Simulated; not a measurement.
A thermal frame of Li (bcc), cell Li54, with the crystal as the starting point [in the run: it stayed crystalline; mean temperature 302 K (target 300 K); density 0.52 g/cm³, volume +3 % from the start crystal's], from MD with r2SCAN at 300 K. All values below come from r2SCAN (plane waves, PAW).

```yaml
plane_wave_cutoff: 500 eV
k-points: 2x2x2 mesh shifted by half a step
Fermi-Dirac width: 0.086 eV
spin: not polarised; no spin-orbit coupling
```

A check of the k-sampling: on the last frame of the same run a denser mesh moved the r2SCAN forces by 0.007 eV/Å rms, the static pressure by -0.02 GPa and the free energy by -12 meV/atom.

```xyz
54
Lattice="10.5856 0.0000 0.0000 0.0000 10.5856 0.0000 0.0000 0.0000 10.5856" Properties=species:S:1:pos:R:3 pbc="T T T"
Li    -0.2385    -0.1648     0.1188
Li     1.7568     1.4437     1.9297
Li    -0.1120    -0.2897     3.2451
Li     1.7466     1.1954     5.1161
Li    -0.3038    -0.8886     6.5464
Li     1.2952     1.1326     8.2791
Li    -0.1434     2.8373     0.1068
Li     1.8200     4.7828     1.8572
Li     0.0996     3.3172     3.6411
Li     1.7126     4.6602     4.9794
Li    -0.3704     3.5349     7.1173
Li     1.0602     5.1931     9.0071
Li    -0.2265     6.5170     0.3658
Li     1.4371     8.2634     1.5777
Li     0.0265     6.5906     3.4035
Li     1.6693     8.3223     4.9198
Li    -0.0042     6.5406     6.7833
Li     1.4216     8.4787     8.8325
Li     3.0014    -0.3537    -0.1538
Li     5.4267     0.9753     1.3196
Li     3.5802    -0.7849     3.2737
Li     4.9826     1.4219     5.4695
Li     3.2243    -0.6840     6.8808
Li     4.9064     1.1492     8.5597
Li     3.0925     3.0643    -0.5329
Li     5.2460     4.8463     1.4225
Li     3.9565     2.9978     3.6464
Li     4.9584     4.6946     5.3024
Li     3.2067     3.3223     6.9557
Li     5.1176     4.7404     8.6825
Li     3.3168     6.7354     0.0142
Li     5.0465     8.3874     1.4950
Li     3.7311     6.5491     3.2764
Li     4.8214     7.9421     5.3814
Li     3.1348     6.6607     7.2517
Li     4.9667     8.7512     8.5517
Li     7.2010    -0.4269    -0.4992
Li     8.3514     1.3329     1.9996
Li     6.7209    -0.6004     4.0302
Li     8.8710     1.1774     5.3343
Li     6.9792    -0.6467     6.7602
Li     8.8799     1.1595     8.6502
Li     7.1412     2.9415    -0.4155
Li     8.3856     4.7027     1.6868
Li     6.6004     2.9300     3.4334
Li     8.5651     4.6600     4.9339
Li     7.0406     3.1201     7.0038
Li     8.7110     5.0791     9.0079
Li     6.7629     6.7568    -0.2746
Li     8.7480     8.4598     1.9570
Li     6.8386     6.5729     3.4871
Li     8.5674     8.1081     4.9589
Li     6.9212     6.5357     7.0468
Li     9.0253     8.1358     8.8638
```

Q: Give the forces on all atoms (eV/Å), the static pressure (no kinetic part).

A: 
```json
[
 {"atom": "Li1", "Fx Fy Fz": "0.073 -0.189 0.035"},
 {"atom": "Li2", "Fx Fy Fz": "0.213 0.040 -0.015"},
 {"atom": "Li3", "Fx Fy Fz": "0.031 -0.150 0.221"},
 {"atom": "Li4", "Fx Fy Fz": "-0.030 0.132 0.037"},
 {"atom": "Li5", "Fx Fy Fz": "0.124 0.044 0.179"},
 {"atom": "Li6", "Fx Fy Fz": "0.054 0.088 0.050"},
 {"atom": "Li7", "Fx Fy Fz": "-0.062 0.170 -0.003"},
 {"atom": "Li8", "Fx Fy Fz": "0.105 -0.046 -0.174"},
 {"atom": "Li9", "Fx Fy Fz": "-0.445 -0.452 -0.313"},
 {"atom": "Li10", "Fx Fy Fz": "0.341 0.396 0.288"},
 {"atom": "Li11", "Fx Fy Fz": "0.162 -0.274 -0.142"},
 {"atom": "Li12", "Fx Fy Fz": "0.424 -0.168 0.045"},
 {"atom": "Li13", "Fx Fy Fz": "-0.158 0.019 0.036"},
 {"atom": "Li14", "Fx Fy Fz": "0.258 0.253 0.141"},
 {"atom": "Li15", "Fx Fy Fz": "-0.218 -0.191 0.086"},
 {"atom": "Li16", "Fx Fy Fz": "0.048 -0.061 0.017"},
 {"atom": "Li17", "Fx Fy Fz": "-0.158 0.006 -0.179"},
 {"atom": "Li18", "Fx Fy Fz": "-0.123 -0.070 -0.030"},
 {"atom": "Li19", "Fx Fy Fz": "0.104 0.056 0.037"},
 {"atom": "Li20", "Fx Fy Fz": "-0.243 0.169 0.077"},
 {"atom": "Li21", "Fx Fy Fz": "-0.119 0.321 0.173"},
 {"atom": "Li22", "Fx Fy Fz": "0.106 -0.316 0.206"},
 {"atom": "Li23", "Fx Fy Fz": "-0.159 0.108 -0.170"},
 {"atom": "Li24", "Fx Fy Fz": "0.142 0.175 -0.012"},
 {"atom": "Li25", "Fx Fy Fz": "-0.024 -0.030 0.213"},
 {"atom": "Li26", "Fx Fy Fz": "-0.019 -0.242 -0.048"},
 {"atom": "Li27", "Fx Fy Fz": "-0.691 -0.099 -0.585"},
 {"atom": "Li28", "Fx Fy Fz": "0.334 0.392 0.193"},
 {"atom": "Li29", "Fx Fy Fz": "-0.209 -0.158 0.170"},
 {"atom": "Li30", "Fx Fy Fz": "0.015 0.149 0.053"},
 {"atom": "Li31", "Fx Fy Fz": "-0.034 -0.111 -0.252"},
 {"atom": "Li32", "Fx Fy Fz": "0.351 0.089 -0.093"},
 {"atom": "Li33", "Fx Fy Fz": "-0.309 -0.107 -0.028"},
 {"atom": "Li34", "Fx Fy Fz": "0.266 0.185 0.036"},
 {"atom": "Li35", "Fx Fy Fz": "-0.056 -0.190 -0.038"},
 {"atom": "Li36", "Fx Fy Fz": "0.133 -0.347 0.299"},
 {"atom": "Li37", "Fx Fy Fz": "-0.101 -0.185 0.182"},
 {"atom": "Li38", "Fx Fy Fz": "0.210 -0.044 -0.094"},
 {"atom": "Li39", "Fx Fy Fz": "-0.157 0.100 -0.473"},
 {"atom": "Li40", "Fx Fy Fz": "-0.049 0.310 -0.129"},
 {"atom": "Li41", "Fx Fy Fz": "0.036 -0.042 0.376"},
 {"atom": "Li42", "Fx Fy Fz": "0.012 0.074 -0.329"},
 {"atom": "Li43", "Fx Fy Fz": "-0.162 -0.054 0.087"},
 {"atom": "Li44", "Fx Fy Fz": "0.175 0.065 0.048"},
 {"atom": "Li45", "Fx Fy Fz": "0.288 0.046 0.154"},
 {"atom": "Li46", "Fx Fy Fz": "-0.029 0.199 0.092"},
 {"atom": "Li47", "Fx Fy Fz": "-0.102 -0.098 -0.023"},
 {"atom": "Li48", "Fx Fy Fz": "-0.097 -0.115 -0.103"},
 {"atom": "Li49", "Fx Fy Fz": "0.028 0.076 0.102"},
 {"atom": "Li50", "Fx Fy Fz": "-0.306 0.004 -0.241"},
 {"atom": "Li51", "Fx Fy Fz": "-0.249 -0.084 -0.166"},
 {"atom": "Li52", "Fx Fy Fz": "0.239 -0.031 0.151"},
 {"atom": "Li53", "Fx Fy Fz": "0.057 0.067 -0.057"},
 {"atom": "Li54", "Fx Fy Fz": "-0.015 0.120 -0.087"}
]
```
- static pressure (no kinetic part): -0.23 GPa
